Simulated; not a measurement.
A self-consistent single point of BeO (P6_3mc, 4 atoms in the cell) with the unnamed code.

Computed with HSE06, PAW files made with PBE (plane waves; the unnamed code).

```xyz
4
Lattice="2.6943 0.0000 0.0000 -1.3471 2.3333 0.0000 0.0000 0.0000 4.3760" Properties=species:S:1:pos:R:3 pbc="T T T"
Be     0.0000     1.5555     0.0007
Be     1.3471     0.7778     2.1887
O      0.0000     1.5555     1.6512
O      1.3471     0.7778     3.8393
```

Reference input (self-consistent single point, DFT, PBE, plane waves, PAW files): basis.ecutwfc = 420 eV; kpoints.mp_grid.grid = 11 11 6; hamiltonian.xc = pbe; hamiltonian.pseudopotentials = {kind: paw} (the program's default PAW files); scf.occupations.method = fermi_dirac; scf.occupations.width = 0.02 eV. This run's input differs from it in these lines:

Input for the unnamed code:
```diff
@@ -14,5 +14,5 @@
 kpoints:
-  mp_grid: { grid: [11, 11, 6] }
+  mp_grid: { grid: [8, 8, 4] }
 hamiltonian:
-  xc: pbe
+  xc: hse06
   pseudopotentials: { paw: { folder: ./paw }, kind: paw }
```

Log, with long lists cut:

```
   [... inner SCF lines left out ...]
SCF 1 stopped early in 4 iterations: F = -1326.407809 eV  dr2 = 1.53e-3
Functional: x = pbe(κ = 0.804, μ = 0.2195149727645171) + 0.25 (exact − pbe) at short range (hse, ω = 0.20786987370883472 Å⁻¹), c = pbe(β = 0.06672455060314922); HSE06 as pw.x's `hse` composes it (authors' and Libxc's form: `xc: wpbeh`)
Exchange kernel: α = 0.2500, screened, ω = 0.2079 Å⁻¹, Wigner–Seitz truncation, v(0) = 1044.3267 eV·Å³, q-mesh 8×8×4, nearest image of the exchange supercell L = 17.50 Å, pair-density grid 15×15×24, without the augmentation charges, whose exchange [...]
SCF 2 stopped early in 5 iterations: F = -1326.558252 eV  dr2 = 9.03e-7
hybrid outer 1: dexx = +4.465e-3 eV, tail = 1.02e-5 eV
Exchange kernel: α = 0.2500, screened, ω = 0.2079 Å⁻¹, Wigner–Seitz truncation, v(0) = 1044.3267 eV·Å³, q-mesh 8×8×4, nearest image of the exchange supercell L = 17.50 Å, pair-density grid 15×15×24, without the augmentation charges, whose exchange [...]
SCF 3 converged in 4 iterations: F = -1326.558313 eV  dr2 = 6.15e-10
hybrid outer 2: dexx = +8.369e-8 eV, tail = 3.96e-9 eV, Δε = 1.32e-3 eV (about 3.22e-5 eV left of the loop's levels), ΔF = 1.81e-4 eV/Å (tail 9.54e-5)
hybrid SCF converged: 2 outer / 9 inner (+4 warm-up), last move |dexx| = 8.37e-8 eV, tail = 3.96e-9 eV
Stability not checked (fock_operator)
Free energy (F): -1326.558313 eV
Frozen-core exchange: fock
Internal energy: -1326.558313 eV  (E = F + TS)
E sigma→0 (E₀):  -1326.558313 eV
Fermi energy:    9.410946 eV
--- Forces (eV/Å), atoms counted from 1 ---
  atom   1  Be     0.00000000    -0.00000000    -0.02939189
  atom   2  Be     0.00000000     0.00000000    -0.02939189
  atom   3  O      0.00000000     0.00000000     0.02936097
  atom   4  O      0.00000000    -0.00000000     0.02936097
--- Stress (GPa, compression-positive) ---
       -2.314330      -0.000000       0.000000
        0.000000      -2.314330       0.000000
        0.000000       0.000000      -2.378996
  P = ⅓ Tr σ = -2.3359 GPa (-23.359 kbar)
  The stress holds the Pulay correction. Without it, at fixed plane waves, as pw.x and ABINIT print it: P = -2.6527 GPa
```

The run converged, with 13 iterations in all over 3 SCF loops. Against the reference run the pressure goes from 4.18 to -2.34 GPa, the largest force goes from 0.024 to 0.029 eV/Å and the gap on the mesh goes from 7.666 to 9.540 eV.

The starting cell comes from a database of computed structures (which also holds hypothetical and non-ambient phases and stackings), without a prior relaxation at this level. The unnamed code's pressure includes its estimate of the finite-basis (Pulay) stress.
